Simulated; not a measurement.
# Relaxing random alloy of the polar orthorhombic (Pca2_1) HfO2-TiO2 line, x = 0.125 (96 atoms)

How does random alloy of the polar orthorhombic (Pca2_1) HfO2-TiO2 line, x = 0.125 (96 atoms) relax, and what do bonds, charges and levels look like afterwards?

Method: Kohn-Sham DFT, PBE, PAW (set soft_2), plane waves.

Most raw output is cut from this account.

## (1) Set-up

The cell holds 96 atoms: 28 Hf, 64 O and 4 Ti. Cell: a = 10.474 Å, b = 10.037 Å, c = 10.097 Å, α = 90.0°, β = 90.0°, γ = 90.0°. It derives from HfO2 (polar orthorhombic (Pca2_1) HfO2-TiO2) and TiO2, repeated 2×2×2. Polar orthorhombic (Pca2_1) HfO2-TiO2: 96 atoms, 4 of 32 Hf sites given to Ti at random, cell and internal coordinates interpolated linearly between the end members (Vegard's rule); not relaxed, displaced by a Gaussian of 0.02 Å. Lattice constants are starting values near those of PBE.

What the set-up can't give: The host structure and its lattice constant were typed by rule, without a check against the phase diagram. Spin–orbit coupling is left out, which matters for the levels of the heavy elements.

## (2) Single point at the start

The forces at the start show how far the geometry lies from a minimum of this functional.

input.yaml

```yaml
crystal:
  lattice:
    - [10.47413, 0.0, 0.0]
    - [0.0, 10.03688, 0.0]
    - [0.0, 0.0, 10.0965]
  atoms:
    - { symbol: Hf, position: [0.0186, 0.13128, 0.12895] }
    - { symbol: Hf, position: [0.48245, 0.36922, 0.37544] }
    - { symbol: Hf, position: [0.26883, 0.36598, 0.13063] }
    - { symbol: Hf, position: [0.23402, 0.13541, 0.37592] }
    - { symbol: O, position: [0.17938, 0.03023, 0.05525] }
    - { symbol: O, position: [0.3179, 0.46866, 0.30126] }
    - { symbol: O, position: [0.43008, 0.47016, 0.05082] }
    - { symbol: O, position: [0.07219, 0.0328, 0.304] }
    - { symbol: O, position: [0.36522, 0.23064, 0.00426] }
    - { symbol: O, position: [0.13471, 0.26747, 0.25555] }
    - { symbol: O, position: [0.11218, 0.26721, 0.00314] }
    - { symbol: O, position: [0.38489, 0.23066, 0.25447] }
    - { symbol: Hf, position: [0.01337, 0.13297, 0.63329] }
    - { symbol: Hf, position: [0.48592, 0.36712, 0.87824] }
    - { symbol: Hf, position: [0.26407, 0.37087, 0.6301] }
    - { symbol: Hf, position: [0.23328, 0.13288, 0.88416] }
    - { symbol: O, position: [0.18023, 0.03223, 0.55359] }
    - { symbol: O, position: [0.31933, 0.46672, 0.80231] }
    - { symbol: O, position: [0.4296, 0.47017, 0.55466] }
    - { symbol: O, position: [0.07178, 0.03157, 0.80475] }
    - { symbol: O, position: [0.36206, 0.2345, 0.50552] }
    - { symbol: O, position: [0.13593, 0.26897, 0.75435] }
    - { symbol: O, position: [0.11566, 0.27103, 0.50883] }
    - { symbol: O, position: [0.38383, 0.22912, 0.7535] }
    - { symbol: Hf, position: [0.01581, 0.63425, 0.13063] }
    - { symbol: Hf, position: [0.48064, 0.86689, 0.38164] }
    - { symbol: Ti, position: [0.26594, 0.86902, 0.12956] }
    - { symbol: Hf, position: [0.23412, 0.63287, 0.38081] }
    - { symbol: O, position: [0.18038, 0.53124, 0.05167] }
    - { symbol: O, position: [0.32072, 0.96924, 0.30524] }
    - { symbol: O, position: [0.43229, 0.96937, 0.05226] }
    - { symbol: O, position: [0.06878, 0.53184, 0.30315] }
    - { symbol: O, position: [0.36284, 0.73209, 0.00327] }
    - { symbol: O, position: [0.13783, 0.76711, 0.25693] }
    - { symbol: O, position: [0.11427, 0.76918, 0.00233] }
    - { symbol: O, position: [0.38682, 0.73348, 0.25261] }
    - { symbol: Hf, position: [0.01499, 0.63256, 0.62728] }
    - { symbol: Hf, position: [0.4851, 0.86919, 0.8783] }
    - { symbol: Ti, position: [0.26617, 0.86489, 0.62992] }
    - { symbol: Hf, position: [0.23141, 0.63473, 0.88081] }
    - { symbol: O, position: [0.17995, 0.52946, 0.55552] }
    - { symbol: O, position: [0.32376, 0.9653, 0.80545] }
    - { symbol: O, position: [0.43311, 0.96967, 0.55062] }
    - { symbol: O, position: [0.07165, 0.53064, 0.8018] }
    - { symbol: O, position: [0.36115, 0.7331, 0.50607] }
    - { symbol: O, position: [0.13531, 0.76904, 0.75223] }
    - { symbol: O, position: [0.11503, 0.76809, 0.50413] }
    - { symbol: O, position: [0.38631, 0.73373, 0.75599] }
    - { symbol: Hf, position: [0.51651, 0.13277, 0.13015] }
    - { symbol: Hf, position: [0.98568, 0.36796, 0.38135] }
    - { symbol: Hf, position: [0.76491, 0.36265, 0.13206] }
    - { symbol: Hf, position: [0.73868, 0.13338, 0.3798] }
    - { symbol: O, position: [0.67974, 0.03076, 0.05303] }
    - { symbol: O, position: [0.81786, 0.46797, 0.30103] }
    - { symbol: O, position: [0.93048, 0.46841, 0.05398] }
    - { symbol: O, position: [0.56967, 0.03297, 0.30342] }
    - { symbol: O, position: [0.86768, 0.22822, 0.00322] }
    - { symbol: O, position: [0.63822, 0.27304, 0.25401] }
    - { symbol: O, position: [0.61358, 0.26755, 0.00714] }
    - { symbol: O, position: [0.88595, 0.23336, 0.25387] }
    - { symbol: Hf, position: [0.51307, 0.13312, 0.631] }
    - { symbol: Ti, position: [0.98697, 0.36728, 0.87878] }
    - { symbol: Hf, position: [0.76657, 0.36798, 0.63056] }
    - { symbol: Ti, position: [0.73436, 0.13481, 0.88073] }
    - { symbol: O, position: [0.68364, 0.03321, 0.55431] }
    - { symbol: O, position: [0.81689, 0.4702, 0.80383] }
    - { symbol: O, position: [0.93155, 0.47108, 0.55221] }
    - { symbol: O, position: [0.57157, 0.02988, 0.80687] }
    - { symbol: O, position: [0.86096, 0.22849, 0.50123] }
    - { symbol: O, position: [0.6348, 0.26577, 0.75837] }
    - { symbol: O, position: [0.61288, 0.26532, 0.50671] }
    - { symbol: O, position: [0.88538, 0.22954, 0.75623] }
    - { symbol: Hf, position: [0.51669, 0.63163, 0.13279] }
    - { symbol: Hf, position: [0.98475, 0.87072, 0.381] }
    - { symbol: Hf, position: [0.76848, 0.86772, 0.12758] }
    - { symbol: Hf, position: [0.73918, 0.63141, 0.37961] }
    - { symbol: O, position: [0.67866, 0.53059, 0.05348] }
    - { symbol: O, position: [0.82039, 0.97032, 0.30655] }
    [... 12 atom lines left out ...]
    - { symbol: O, position: [0.9316, 0.97208, 0.5545] }
    - { symbol: O, position: [0.57169, 0.52925, 0.80128] }
    - { symbol: O, position: [0.86075, 0.73446, 0.504] }
    - { symbol: O, position: [0.63917, 0.76644, 0.75363] }
    - { symbol: O, position: [0.61368, 0.76984, 0.50462] }
    - { symbol: O, position: [0.8869, 0.73203, 0.75485] }
kpoints:
  mp_grid: { grid: [2, 2, 2] }
hamiltonian:
  xc: pbe
scf:
  occupations: { method: fermi_dirac, width: 0.025 }
output:
  forces: true
```

Launch:

```console
$ dft run input.yaml --threads 6 --pin off --max-ram 76800MiB --backend cuda --events-out ev --progress --plain --runs-dir out
```

It took 7.3 s on 1 × NVIDIA H100 80GB HBM3 with 6 threads of AMD EPYC 7R13 (Zen 3), shared host; peak memory 1.4 GiB.

That memory is the host's; the program planned up to 17.9 GiB on the GPU.

Numbers from this run:

| Property | Result |
| --- | --- |
| free energy | -486674.6671 eV |
| free energy per atom | -5069.5278 eV/atom |
| SCF cycles | 11 |
| r.m.s. force component | 0.6088 eV/Å |
| longest force | 2.112 eV/Å |
| Fermi energy | 15.4 eV |

The r.m.s. force component of 0.61 eV/Å sets the starting point.

Neighbours are counted within 2.82 Å (O-Hf), 2.68 Å (O-Ti).

Length of the force by element and coordination:

| element | coordination | atoms | mean length of the force (eV/Å) | spread | least | most |
| --- | --- | --- | --- | --- | --- | --- |
| Hf | all | 28 | 1.04 | 0.442 | 0.254 | 1.88 |
| O | all | 64 | 0.895 | 0.517 | 0.114 | 2.11 |
| O | 3 | 32 | 0.987 | 0.595 | 0.127 | 2.11 |
| O | 4 | 32 | 0.803 | 0.405 | 0.114 | 1.88 |
| Ti | all | 4 | 0.832 | 0.180 | 0.582 | 1.09 |

## (3) Cell and atoms relaxed

The cell is relaxed with the atoms, since the starting lattice needn't suit this functional.

input.yaml: that of step 2 with these lines changed.

```diff
@@ -15 +15,5 @@
   forces: true
+relax:
+  f_tol: 0.04
+  max_steps: 150
+  cell: {}
```

It took 63 s on 1 × NVIDIA H100 80GB HBM3 with 6 threads; peak memory 1.6 GiB.

That memory is the host's; the program planned up to 18.5 GiB on the GPU.

The program notes that the band table was not solved further than the SCF left it.

The steps of the relaxation:

| step | energy less that of the first step (eV) | largest force component (eV/Å) | pressure (GPa) | volume (Å³) |
| --- | --- | --- | --- | --- |
| 1 | 0.0000 | 1.6773 | 4.51 | 1061.42 |
| 2 | -1.9689 | 0.6937 | -1.64 | 1082.63 |
| 3 | -2.7195 | 0.4947 | 0.46 | 1077.48 |
| 4 | -2.8554 | 0.4640 | -0.08 | 1084.22 |
| 5 | -2.9253 | 0.2774 | 0.18 | 1088.02 |
| 6 | -2.9384 | 0.1793 | 0.04 | 1089.86 |
| 7 | -2.9214 | 0.1600 | -0.12 | 1097.92 |
| 8 | -2.9328 | 0.0736 | -0.02 | 1098.57 |
| 9 | -2.9520 | 0.0653 | -0.01 | 1098.23 |
| 10 | -2.9535 | 0.0972 | 0.03 | 1097.90 |
| 11 | -2.9546 | 0.0216 | 0.00 | 1098.22 |
| 12* | -3.1920 | 0.0195 | 0.35 | 1098.22 |
| 13 | -3.1485 | 0.1281 | -0.49 | 1104.74 |
| 14 | -3.1834 | 0.0411 | 0.01 | 1101.61 |
| 15 | -3.1826 | 0.0102 | -0.01 | 1102.04 |
| 16* | -3.2031 | 0.0102 | 0.00 | 1102.04 |

Relaxation steps marked * repeat the geometry before them on a plane-wave basis chosen anew for their cell, so energy and pressure can jump there. Relaxation steps 10, 13 were tried and not accepted.

| cell as run | before | after | change |
| --- | --- | --- | --- |
| a (Å) | 10.474 | 10.749 | +2.6 % |
| b (Å) | 10.037 | 10.084 | +0.5 % |
| c (Å) | 10.097 | 10.171 | +0.7 % |
| α (°) | 90.00 | 89.42 | -0.6 % |
| β (°) | 90.00 | 91.56 | +1.7 % |
| γ (°) | 90.00 | 89.91 | -0.1 % |
| volume (Å³/atom) | 11.06 | 11.48 | +3.8 % |

The atoms that moved most (Å, as changes of fractional coordinates times the final cell):

| atom | dx | dy | dz | length |
| --- | --- | --- | --- | --- |
| O72 | 0.582 | 0.449 | -0.138 | 0.747 |
| O22 | 0.524 | -0.411 | -0.180 | 0.689 |
| O70 | 0.537 | -0.334 | -0.094 | 0.639 |
| O24 | 0.491 | 0.348 | -0.092 | 0.609 |
| O34 | 0.232 | -0.079 | -0.323 | 0.405 |
| O47 | -0.192 | -0.180 | -0.296 | 0.396 |
| O35 | -0.214 | -0.164 | -0.253 | 0.370 |
| O46 | 0.227 | -0.081 | -0.274 | 0.365 |

The relaxation changed the energy by -33.4 meV/atom, and atoms moved by 0.20 Å r.m.s., 0.75 Å at most.

## (4) Structure statistics after relaxation

Bonds before and after, by the cutoffs listed below:

| pair | bonds before | bonds after | mean before (Å) | mean after (Å) | spread before (Å) | spread after (Å) |
| --- | --- | --- | --- | --- | --- | --- |
| O-Hf | 196 | 192 | 2.144 | 2.166 | 0.083 | 0.111 |
| O-Ti | 28 | 24 | 2.144 | 2.025 | 0.076 | 0.152 |

Density 9.36 g/cm³, 11.48 Å³ an atom.

Pair distribution functions g(r), in bins of 0.2 Å:

| r (Å) | total | O-O | O-Hf | O-Ti | Hf-Hf | Hf-Ti | Ti-Ti |
| --- | --- | --- | --- | --- | --- | --- | --- |
| 1.80 | 0.16 | 0.00 | 0.00 | 2.95 | 0.00 | 0.00 | 0.00 |
| 2.00 | 1.66 | 0.00 | 3.48 | 5.57 | 0.00 | 0.00 | 0.00 |
| 2.20 | 2.16 | 0.00 | 5.41 | 1.07 | 0.00 | 0.00 | 0.00 |
| 2.40 | 0.54 | 0.14 | 1.14 | 0.60 | 0.00 | 0.00 | 0.00 |
| 2.60 | 1.07 | 2.34 | 0.08 | 0.00 | 0.00 | 0.00 | 0.00 |
| 2.80 | 1.58 | 3.39 | 0.12 | 0.43 | 0.00 | 0.00 | 0.00 |
| 3.00 | 0.87 | 1.79 | 0.16 | 0.19 | 0.00 | 0.00 | 0.00 |
| 3.20 | 0.53 | 0.71 | 0.42 | 0.68 | 0.00 | 0.36 | 0.00 |
| 3.40 | 0.79 | 0.69 | 0.31 | 0.15 | 3.22 | 3.42 | 0.00 |
| 3.60 | 1.20 | 0.93 | 0.65 | 0.53 | 4.25 | 6.02 | 0.00 |
| 3.80 | 0.90 | 0.38 | 0.76 | 1.64 | 3.29 | 2.45 | 3.65 |
| 4.00 | 1.17 | 0.88 | 1.49 | 1.51 | 1.19 | 0.24 | 0.00 |
| 4.20 | 1.29 | 1.24 | 1.66 | 1.06 | 0.19 | 1.12 | 0.00 |
| 4.40 | 1.19 | 0.46 | 2.21 | 2.12 | 0.00 | 0.00 | 0.00 |
| 4.60 | 0.72 | 0.66 | 0.87 | 1.61 | 0.00 | 0.00 | 0.00 |
| 4.80 | 0.82 | 0.92 | 0.95 | 0.44 | 0.14 | 0.16 | 0.00 |
| 5.00 | 0.93 | 1.18 | 0.66 | 0.21 | 1.29 | 0.95 | 2.21 |
| 5.20 | 1.02 | 1.40 | 0.69 | 0.69 | 0.79 | 1.16 | 2.04 |
| 5.40 | 1.19 | 1.54 | 0.92 | 1.06 | 0.89 | 0.53 | 0.00 |
| 5.60 | 0.93 | 0.82 | 1.23 | 1.58 | 0.00 | 0.13 | 0.00 |
| 5.80 | 1.01 | 1.26 | 1.00 | 0.82 | 0.07 | 0.11 | 0.00 |
| 6.00 | 0.86 | 0.84 | 0.66 | 0.81 | 1.66 | 1.74 | 3.07 |
| 6.20 | 1.08 | 0.96 | 0.76 | 1.06 | 2.65 | 2.96 | 0.00 |
| 6.40 | 1.09 | 1.00 | 0.99 | 0.54 | 2.20 | 1.73 | 2.68 |
| 6.60 | 1.00 | 0.78 | 1.28 | 1.25 | 0.82 | 0.45 | 2.52 |
| 6.80 | 0.73 | 0.57 | 0.90 | 1.08 | 0.65 | 0.59 | 1.18 |
| 7.00 | 0.92 | 0.89 | 1.04 | 0.95 | 0.59 | 0.64 | 1.11 |
| 7.20 | 1.18 | 1.17 | 1.20 | 1.02 | 1.12 | 1.58 | 0.00 |

Bonds by pair of elements; cutoffs follow the first minimum of g(r), held within bounds set by covalent radii, and pairs that aren't listed don't count as bonded:

| pair A-B | cutoff (Å) | bonds | mean length (Å) | spread (Å) | shortest (Å) | B about A | A about B |
| --- | --- | --- | --- | --- | --- | --- | --- |
| O-Hf | 2.82 | 192 | 2.17 | 0.111 | 1.99 | 3 | 6.86 |
| O-Ti | 2.64 | 24 | 2.02 | 0.152 | 1.84 | 0.375 | 6 |

How many atoms have how many bonded neighbours:

| element | mean | 3 | 4 | 6 | 7 |
| --- | --- | --- | --- | --- | --- |
| Hf | 6.86 | 0 | 0 | 4 | 24 |
| O | 3.38 | 40 | 24 | 0 | 0 |
| Ti | 6 | 0 | 0 | 4 | 0 |

Bond angles (no mean is given where the spread exceeds 20°):

| angle | count | mean (°) | spread (°) |
| --- | --- | --- | --- |
| O-Hf-O | 564 | - | - |
| Hf-O-Hf | 209 | 113 | 10.8 |
| O-Ti-O | 60 | - | - |
| Hf-O-Ti | 54 | 115 | 12.2 |
| Ti-O-Ti | 1 | 122 | 0 |

Bond length by coordination (bonds to H left out):

| element | coordination | atoms | mean bond length (Å) |
| --- | --- | --- | --- |
| Hf | 6 | 4 | 2.11 |
| Hf | 7 | 24 | 2.17 |
| O | 3 | 40 | 2.10 |
| O | 4 | 24 | 2.22 |

First main peaks of g(r), for some of the pairs, lie near 2.77 Å (O-O), 2.12 Å (O-Hf), 1.95 Å (O-Ti), 3.50 Å (Hf-Hf) and 3.62 Å (Hf-Ti). Counting bonds as in the table, 86 % of Hf atoms have 7, 62 % of O atoms have 3 and all Ti atoms have 6 bonded neighbours.

(Part 1 of 2 ends here.)

[Logs are printed without paths, hosts, clocks, repeated set-up lines and the standing remarks that a program may print on its own settings, such as how far it seeks lower states.]

[Hosts, paths, dates, database ids (printed as entryN), source tags and the programs' standing remarks are cut or masked in the printed files.]
